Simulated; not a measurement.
# Ta2O5 (Pmmm): excitons and absorption by GW and BSE

Aim: the lowest excitons of Ta2O5 (Pmmm), their binding, and the absorption edge.

Program: an electronic-structure code. Level of theory: G0W0 and the Bethe-Salpeter equation on LDA, plane waves, PAW. Results are calculated unless marked as measured.

**1. The starting structure**

Symmetry: Pmmm, No. 47, orthorhombic system. The conventional cell has a = 3.677 Å, b = 3.897 Å, c = 6.217 Å, α = 90.00°, β = 90.00°, γ = 90.00°. Ta has 6 O at 1.95 to 2.15 Å nearest. Ta has 6 O at 1.84 to 2.00 Å nearest. O has 3 Ta at 2.00 to 2.15 Å nearest. Nearest to O lie 2 Ta at 1.95 Å. Nearest to O lie 2 Ta at 1.84 Å. Nearest to O lie 2 Ta at 1.95 Å. Farther neighbours and most contacts between anions are not listed.

Geometry: measured cell, ions relaxed with LDA. The runs that relaxed it are not among those shown. Spin-orbit coupling is left out unless a step names it. The default PAW set here is soft_2. Its files were made with PBE.

**2. The shift of the conduction bands**

G0W0 replaces the xc potential by the self-energy, built once from these orbitals. Only a window of levels is corrected, while the sums run over the empty bands that the input names.

This step: G0W0 on LDA, plane waves, PAW.

File input.yaml:

```yaml
crystal:
  lattice:
    - [3.677, 0.0, 0.0]
    - [0.0, 3.897, 0.0]
    - [0.0, 0.0, 6.217]
  atoms:
    - { symbol: Ta, position: [0.5, 0.0, 0.5] }
    - { symbol: Ta, position: [0.0, 0.0, 0.0] }
    - { symbol: O, position: [0.0, 0.0, 0.3219194705] }
    - { symbol: O, position: [0.0, 0.0, 0.6780805295] }
    - { symbol: O, position: [0.5, 0.5, 0.5] }
    - { symbol: O, position: [0.5, 0.0, 0.0] }
    - { symbol: O, position: [0.0, 0.5, 0.0] }
kpoints:
  mp_grid: { grid: [4, 4, 4] }
hamiltonian:
  xc: lda
scf:
  occupations: { method: fixed }
gw:
  n_empty_bands: 705
  ecut_chi: 230.0
  qp_bands: [v2, c2]
  qp_kpoints: band_edges
  screening: { model: contour_deformation }
```

Launch:

```bash
dft run input.yaml --threads 3 --pin off --max-ram 92160MiB --backend cuda --events-out ev --progress --plain --runs-dir out --devices 1 --max-vram 13GiB  # rebuilt from the run's record
```

Numbers of over 12 decimals in the logs are rounded to 6 here.

Log:

```text
GPUs: using 1 of 1 available (devices: 1).
Engine: dft, x86_64-unknown-linux-gnu
Pseudopotentials: kind: paw
Pseudopotential: Ta, paw, valence charge 13, recommended cutoff 420 eV (normal), Ta.paw
Pseudopotential: O, paw, valence charge 6, recommended cutoff 420 eV (normal), O.paw
Functional definition: SPW92
  exchange = slater_x
  correlation = pw_c
device memory: the entry about to start is reckoned to put 1.2 GiB on a device that reports 43.3 GiB free (of which the cap on the GPU budget leaves the run 13.0 GiB)
GPU FFT provider: cuFFT
GPU libraries: cuBLAS 13.8.2, cuFFT 12.4.0, cuSOLVER 12.3.4
Crystal: 7 atoms, lattice volume = 89.085 Å³
Basis set: ecut = 420 eV, 1749 PW (Γ)
Bands: 35, of which v1, the nominal top of the filled ones, is band 28 counted from 1 (27 counted from 0)
Symmetry: 8 space group operations
Space group: Pmmm (ITA 47), of the structure as read, at distance tolerance 4.5e-5 Å
k-points: 27 of 64
Non-local potential: Ta, projectors of the file, l = 0: 3, l = 1: 2, l = 2: 2, l = 3: 1
Non-local potential: O, projectors of the file, l = 0: 2, l = 1: 2, l = 2: 1
PAW form: soft (Blöchl's): semilocal exchange-correlation on the pseudo side does not see the compensation charge
PAW frozen core: Ta, regenerated for the run's functional, and the local potential with it (the file was generated under x = pbe(κ = 0.804, μ = 0.219515), c = pbe(β = 0.066725))
PAW frozen core: O, regenerated for the run's functional, and the local potential with it (the file was generated under x = pbe(κ = 0.804, μ = 0.219515), c = pbe(β = 0.066725))
PAW one-centre angular grid: Ta, 590 points (default); XC on 64 Gauss nodes
[...]
gw.qp_kpoints: band_edges: 14 of 27 stored k-points solved, in 1 pass; an edge of the gap read off the rows below is read off those points alone
    valence top: of the k-points left out ik 17 came nearest to being solved in a further pass, in band 28 (counted from 1, as in the quasiparticle table): it holds the edge there only if its correction is more favourable than any solved in that band by at least 0.530 eV; those differ by 0.171 eV
    conduction bottom: of the k-points left out ik 1 came nearest to being solved in a further pass, in band 30 (counted from 1, as in the quasiparticle table): it holds the edge there only if its correction is more favourable than any solved in that band by at least 0.556 eV; those differ by 0.214 eV
    ik  band        ε_KS         Σx   Σc(E_QP)       V_xc       Z   E_QP_lin       E_QP  E_QP is
     0    27      7.9695   -27.8283     4.4316   -22.7919  0.7062     7.3704     7.3646  root
     0    28      8.1618   -26.2195     4.6005   -21.1114  0.6760     7.6567     7.6543  root
     0    29      9.1162   -11.2234    -5.4483   -17.4253  0.7356     9.8635     9.8699  root
     0    30      9.5619   -13.4104    -5.0869   -19.2982  0.7467    10.3531    10.3628  root
     3    27      7.5091   -26.6685     4.2778   -21.9255  0.6985     7.0611     7.0439  root
     3    28      7.8433   -25.5756     4.2168   -20.9138  0.6861     7.4166     7.3983  root
     3    29      9.2595   -11.2503    -5.5469   -17.5561  0.7310    10.0125    10.0184  root
     3    30     10.9146   -13.3628    -5.3242   -19.6286  0.7572    11.8416    11.8561  root
[...]
26    27      7.9205   -25.9682     4.4685   -21.0710  0.6823     7.5069     7.4918  root
    26    28      8.8161   -26.4103     4.5651   -21.3636  0.6850     8.3441     8.3345  root
    26    29      9.6628   -12.7534    -6.0417   -19.5838  0.7048    10.4508    10.4516  root
    26    30     12.0827   -15.9594    -5.4130   -22.2285  0.7256    12.9307    12.9386  root
[key lines of the parts left out:]
SCF converged after 9 iterations
Free energy (F): -22146.555038 eV
Fermi energy:    8.816077 eV
```

It took 1.8 min on 1 × NVIDIA H100 80GB HBM3 (shared by 6 runs) with 3 threads of AMD EPYC 7R13 (Zen 3), shared host; peak memory 4 GiB.

The column dr2 measures how far the density is from self-consistency, as an energy; F and HF (Harris–Foulkes) agree once it is small.

Numbers from this step:

```
bands summed                                 : 733
RPA ε∞ on this mesh (eigenvalues)            : 5.846, 7.151, 10.96
plane waves in the screening matrix          : 699
q-points in the mesh                         : 64
G0W0 gap on the mesh                         : 1.416 eV
k of the valence top                         : -0.5, -0.5, -0.5
k of the conduction bottom                   : -0.5, 0, 0
starting gap on the mesh                     : 0.2004 eV
Z at the valence top                         : 0.6850
Z at the conduction bottom                   : 0.7432
least direct G0W0 gap on the computed points : 1.571 eV
```

The gap on the mesh goes from 0.20 eV to 1.42 eV, a correction of +1.22 eV. Between the two edge states, bare exchange in place of the xc potential would open the gap by 10.73 eV, and correlation takes back 9.51 eV.

The least gap on the mesh changes by +1.215 eV and the levels at the start's least direct gap part by 1.292 eV; the latter is taken as a rigid shift (scissors) of the empty bands in the next step.

**3. The Bethe-Salpeter equation**

Optical absorption needs the electron-hole interaction, solved here in a basis of vertical transitions on the mesh. The screening is rebuilt for this mesh, statically, with 144 empty bands and 150 eV, which need not match the G0W0 run that gave the shift.

This step: Bethe-Salpeter equation with static RPA screening on LDA, plane waves, PAW.

input.yaml, the sections that differ from step 2:

```yaml
kpoints:
  mp_grid: { grid: [6, 6, 4] }
gw:
  n_empty_bands: 144
  ecut_chi: 150
  qp_bands: [v1, c1]
  qp_kpoints: []
  bse:
    transition_bands: [v10, c6]
    qp_source: scissors
    spin: both
    broadening: 0.15
    e_max: 8
    de: 0.05
    n_excitons: 12
    scissors: 1.292
# crystal, hamiltonian, scf: as in step 2
```

Log:

```text
GPUs: using 1 of 1 available (devices: 1).
[...]
GPU FFT provider: cuFFT
GPU libraries: cuBLAS 13.8.2, cuFFT 12.4.0, cuSOLVER 12.3.4
Crystal: 7 atoms, lattice volume = 89.085 Å³
Basis set: ecut = 420 eV, 1749 PW (Γ)
Bands: 35, of which v1, the nominal top of the filled ones, is band 28 counted from 1 (27 counted from 0)
[... 1 set-up line left out ...]
[...]
k-points: 48 of 144
[...]
GPU buffer pool allocated for 30375 grid points (all kernels)
[...]
SCF iter   1: F=—  HF=-22146.648317 eV  |F-HF|=—  |Δ(HF+E_count)|=         —  Δρ=1.80e-2  dr2=2.49e-1  ethr=1.77e-3  ⟨swp⟩=4.7  Hψ=6381  notcnv=0  defer=221
[...]
SCF iter   9: F=-22146.588643 eV  HF=-22146.588643 eV  |F-HF|=1.54e-8  |Δ(HF+E_count)|=   4.86e-8  Δρ=6.05e-6  dr2=2.92e-8  ethr=1.79e-10  ⟨swp⟩=8.3  Hψ=4747  notcnv=0
SCF 1 converged in 9 iterations: F = -22146.588643 eV  dr2 = 2.92e-8
[...]
NSCF: frozen V_eff on 48 k-points, pencils in batches of 32, up to order 140
[...]
NSCF: frozen V_eff on 48 k-points
G₀W₀ screening: q 1/48
[... further progress lines ...]
BSE kernel: spin channel 1/2
BSE solve: spin channel 1/2
BSE kernel: spin channel 2/2
BSE solve: spin channel 2/2
SCF converged after 9 iterations
Free energy (F): -22146.588643 eV
[...]
Internal energy: -22146.588643 eV  (E = F + TS)
E sigma→0 (E₀):  -22146.588643 eV
Fermi energy:    8.804476 eV
[...]
--- Band table (eV; the first three rows and the last of 48) ---
  k-point 0: bands = [... 24 lower, 7.2795, 7.9548, 7.9568, 8.1488, 9.1256, 9.5724, 9.9891, 10.8943, ... 3 higher]
  k-point 1: bands = [... 24 lower, 6.8011, 7.6137, 7.9432, 8.1467, 9.5818, 9.5827, 10.1337, 11.0459, ... 3 higher]
  k-point 2: bands = [... 24 lower, 6.7491, 7.5010, 7.9309, 8.1442, 9.5913, 10.0403, 10.3040, 11.0306, ... 3 higher]
  k-point 47: bands = [... 24 lower, 5.6129, 6.3316, 7.9131, 8.8045, 9.6735, 12.0941, 12.1993, 13.0242, ... 3 higher]
--- G₀W₀: static screening alone, 144 q-points, 144 empty bands' worth ---
[...]
no quasiparticle row is asked (gw.qp_kpoints: []): no self-energy is formed
--- BSE, the full Hamiltonian: transition bands 19..34 (1-based), QP source scissors Δ = 1.2920 eV, η = 0.1500 eV ---
  direct gap over the transition bands E_g = 1.5936 eV
  independent-particle ε₂ (isotropic): the first peak in photon energy that reaches 0.5 of the largest value on the photon grid stands at 3.9000 eV
  singlet: D = 8640 transitions (at most N_k N_v N_c = 144·10·6), matrices of 149.36 MB by symmetry, their asymmetry as assembled 4.19e-18
    solver: dense (8640 poles)
    ε₂ (isotropic): the first peak in photon energy that reaches 0.5 of the largest value on the photon grid stands at 4.0000 eV
    lowest excitons Ω (binding E_g − Ω): Ω1 = 1.3636 eV (0.2300 eV) Ω2 = 1.6445 eV (-0.0508 eV) Ω3 = 1.6536 eV (-0.0600 eV)
  triplet (exchange-off; dark — its exciton energies are the physical product): D = 8640 transitions (at most N_k N_v N_c = 144·10·6), matrices of 149.36 MB by symmetry, their asymmetry as assembled 2.09e-18
    solver: dense (8640 poles)
[...]
```

Elapsed: 82 s, on 1 × NVIDIA H100 80GB HBM3 (shared by 6 runs) with 3 threads; peak memory 2.3 GiB; 3.1 min of CPU time.

Numbers from this step:

- RPA ε∞ on this mesh (eigenvalues): 5.878, 6.917, 8.868
- lowest singlet exciton: 1.364 eV
- binding of the lowest state below the direct gap: 0.2300 eV
- first strong exciton (over a fiftieth of the strongest listed): 1.364 eV
- direct gap of the transition levels: 1.594 eV
- transitions in the window: 8640
- lowest triplet exciton: 1.363 eV
- triplet binding: 0.2308 eV

The binding is 0.93 times the screened Coulomb term of one mesh cell (0.25 eV), so it is not shown settled. The estimate is rough where screening is anisotropic.

The lowest singlet stands at 1.364 eV, 0.230 eV under the least direct gap on its mesh.

Singlet. Exciton lines, with heights relative to the strongest:

```tsv
position (eV)	lines merged	label	weight, relative
1.364	1	binding 0.230 eV	100
1.644	1	0.051 eV above the gap	4.9
1.654	1	0.060 eV above the gap	0.0
1.684	1	0.090 eV above the gap	0.0
1.707	1	0.113 eV above the gap	6.2
1.884	2	0.290 eV above the gap	11
1.912	1	0.319 eV above the gap	0.0
1.935	1	0.341 eV above the gap	50
1.955	1	0.362 eV above the gap	0.0
1.959	1	0.365 eV above the gap	0.6
1.977	1	0.384 eV above the gap	0.0
```

Labels count from the least direct gap. A state built on deeper or higher bands can be bound though it lies near or above that gap.

The ε₂ has structure finer than the step of the table below, so its rows give means over 0.25 eV, whole bins alone (the curve runs from 0 to 8 eV). Peaks (eV: height): BSE xx 4.350: 6.25, 5.500: 8.11, 6.500: 11.2; BSE yy 3.950: 13.2, 5.200: 14.9; BSE zz 3.250: 3.91, 4.850: 5.24, 6.400: 3.44; no interaction, no local fields xx 7.350: 10.5; no interaction, no local fields yy 5.650: 12.1.

Lorentzian half-width 0.15 eV; transition window only. Limits: finite bands, cutoff and mesh; no spin-orbit coupling; exciton not shown settled in the k mesh. The ε₂ by photon energy; means over each step:

```tsv
photon energy (eV)	BSE xx	BSE yy	BSE zz	no interaction, no local fields xx	no interaction, no local fields yy	no interaction, no local fields zz
0.25	0.0131	0.0293	0.0125	0.00842	0.0175	0.00839
0.50	0.0269	0.0628	0.0261	0.0172	0.0366	0.0173
0.75	0.0427	0.109	0.0421	0.0269	0.0598	0.0273
1.00	0.0620	0.201	0.0627	0.0380	0.0935	0.0393
1.25	0.0883	0.511	0.0928	0.0518	0.166	0.0549
1.50	0.132	0.568	0.148	0.0707	0.408	0.0776
1.75	0.238	0.480	0.305	0.102	0.440	0.119
2.00	0.556	0.624	0.565	0.183	0.406	0.234
2.25	0.695	1.10	0.985	0.391	0.501	0.369
2.50	0.939	2.52	1.65	0.471	0.763	0.603
2.75	0.872	3.63	1.51	0.680	1.48	1.36
3.00	1.29	4.01	2.09	0.707	2.35	1.43
3.25	2.19	6.01	3.68	0.805	2.79	1.41
3.50	2.53	8.57	3.10	1.21	3.68	2.83
3.75	4.26	12.1	2.77	1.47	4.70	3.60
4.00	6.01	12.8	3.68	2.16	6.44	2.17
4.25	6.02	9.78	3.88	3.74	7.81	1.87
4.50	5.10	7.15	4.41	4.88	7.93	2.42
4.75	3.96	7.96	4.73	4.53	7.20	3.40
5.00	4.66	10.1	4.34	3.84	7.04	4.22
5.25	5.70	12.6	3.06	3.85	7.57	4.93
5.50	7.68	6.39	2.78	4.30	9.86	4.88
5.75	6.73	5.14	1.96	5.30	11.8	3.89
6.00	5.63	3.44	1.88	6.22	10.9	2.40
6.25	8.03	2.03	2.74	6.01	9.47	1.78
6.50	10.4	1.43	3.04	5.55	7.12	2.04
6.75	7.63	1.14	2.37	6.18	4.54	2.57
7.00	6.57	1.25	2.37	7.63	2.89	2.47
7.25	4.26	0.858	2.38	9.22	2.66	2.62
7.50	3.23	0.622	2.13	8.99	2.44	2.86
7.75	2.79	0.464	2.18	6.63	1.71	2.70
```

**4. What came out**

```json
{
  "direct gap of the transition levels": "1.594 eV",
  "lowest singlet exciton": "1.364 eV (not shown settled in the k mesh)",
  "binding of the lowest state below the direct gap": "0.230 eV (not shown settled in the k mesh)",
  "first strong exciton (over a fiftieth of the strongest listed)": "1.364 eV (not shown settled in the k mesh)",
  "lowest triplet exciton": "1.363 eV (not shown settled in the k mesh)",
  "BSE settings": "6×6×4 mesh, bands v10 to c6, scissors 1.292 eV, screening to 150 eV, broadening 0.15 eV",
  "known limits": "not at the basis limit; no spin-orbit coupling; coarse k mesh"
}
```

In words: The lowest singlet lies at 1.364 eV, 0.230 eV below the direct gap of 1.594 eV and is bright. The lowest triplet lies 1 meV below the lowest singlet; electron-hole exchange lifts the singlet. Averaged over the axes and within the window, the tallest peak of ε₂ lies at 5.7 eV without the electron-hole interaction and at 5.2 eV with it (not always the same feature), and its height goes from 7.0 to 7.7; the share of the area under ε₂ that lies below the direct gap goes from 0 % (broadening alone) to 1 %. One cell of this mesh carries a screened Coulomb term of about 0.25 eV (Madelung constant of a cube times e² over ε∞ and the supercell's size, a rough estimate for this lattice), and the binding is 0.93 times that, so much of it may be the mesh's own, and it is not shown settled. A rigid shift treats all transitions alike. In the G0W0 table the openings from the upper filled bands to the empty bands at the same k run from +1.19 to +1.42 eV (median +1.26), where the shift is +1.29 eV, so peaks stand off by such differences. Screening is static and electronic alone, with no phonons, and the spectrum holds only transitions inside the band window. The 4×4×4 mesh is coarse for this cell (its supercell is 15 Å along the shortest edge). The RPA ε∞ on it, from the LDA start, is 5.85, 7.15 and 10.96; such meshes misread the long-range screening, most where the gap is narrow. The many-body steps are scalar-relativistic: spin-orbit coupling is not in them.

[Paths, hosts, dates, memory and timing lines, banners, echoed tables and standing remarks are left out of the program output.]

[Logs are printed without paths, hosts, clocks, repeated set-up lines and the standing remarks that a program may print on its own settings, such as how far it seeks lower states.]

[Runs of the session that timed out or met a known fault of the program may be left out.]

[Cells called generated may have been cut or substituted from an entry of the Crystallography Open Database or the Materials Project.]

[Hosts, paths, dates, database ids (printed as entryN), source tags and the programs' standing remarks are cut or masked in the printed files.]
